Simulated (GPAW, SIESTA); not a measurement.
A SIESTA input for a self-consistent single point of Al2Cu (P1, 3 atoms in the cell) (DFT, LDA PW92, numerical atomic orbitals DZP, PseudoDojo LDA standard norm-conserving potentials (rewritten from UPF to PSML)):

```
# files in the folder: Al.psml Cu.psml (PseudoDojo LDA standard)
SystemName  Al2Cu
SystemLabel al2cu

NumberOfAtoms                3
NumberOfSpecies              2
%block ChemicalSpeciesLabel
  1 13 Al
  2 29 Cu
%endblock ChemicalSpeciesLabel
LatticeConstant              1.0 Bohr
%block LatticeVectors
     7.602511819    0.000000000    0.000000000
     0.000000000    7.602511819    0.000000000
     0.000000000    0.000000000    5.354508739
%endblock LatticeVectors
AtomicCoordinatesFormat      Fractional
%block AtomicCoordinatesAndAtomicSpecies
     0.513855000    0.000990000    0.483249000  1
    -0.023203000    0.520512000    0.502821000  1
     0.009348000   -0.021502000    0.013929000  2
%endblock AtomicCoordinatesAndAtomicSpecies

XC.functional                LDA
XC.authors                   PW92
PAO.BasisSize                DZP
PAO.EnergyShift              0.01 Ry
MeshCutoff                   300 Ry
%block kgrid.MonkhorstPack
    7   0   0  0.0
    0   7   0  0.0
    0   0  10  0.0
%endblock kgrid.MonkhorstPack
OccupationFunction           MP
OccupationMPOrder            0
ElectronicTemperature        1160.45 K

MaxSCFIterations             150
SCF.Mixer.Method             Broyden
SCF.Mixer.Weight             0.2
SCF.Mixer.History            8
SCF.DM.Tolerance             1.0E-05
Diag.ParallelOverK           true
WriteForces                  true
```

Write the same calculation as an input for GPAW.

This is the input that was run; spellings and numerical settings could be chosen otherwise.

```python
from ase import Atoms
from ase.units import GPa
from gpaw import GPAW, PW

atoms = Atoms(['Al', 'Al', 'Cu'],
              cell=[[4.023076, 0.000000, 0.000000],
                    [0.000000, 4.023076, 0.000000],
                    [0.000000, 0.000000, 2.833484]],
              scaled_positions=[[0.513855, 0.000990, 0.483249],
                                [-0.023203, 0.520512, 0.502821],
                                [0.009348, -0.021502, 0.013929]],
              pbc=True)

calc = GPAW(mode=PW(800),
            xc='LDA',
            kpts={'size': (7, 7, 10), 'gamma': True},
            occupations={'name': 'methfessel-paxton', 'width': 0.1, 'order': 0},
            nbands=-7,
            convergence={'density': 1e-05, 'energy': 1e-05},
            symmetry={'symmorphic': False, 'tolerance': 0.0005},
            maxiter=120)

atoms.calc = calc

energy = atoms.get_potential_energy()
print('Energy (eV):', round(energy, 6))
forces = atoms.get_forces()
print('Forces (eV/Ang):')
print(forces.round(5))
stress = atoms.get_stress()
print('Stress (GPa, Voigt):', (stress / GPa).round(4))
```

Basis, cutoffs, solver keys and any potentials are the target program's own. This input uses DFT LDA (Perdew-Wang 92), plane waves, GPAW PAW datasets LDA (gpaw-data 1.0.1). LDA parametrisations can differ slightly between programs.

The starting cell comes from a database of computed structures (which also holds hypothetical and non-ambient phases and stackings), without a prior relaxation at this level. Its atoms were displaced at random from the sites of space group no. 123. For this run, on top of that: lattice scaled by 0.98.
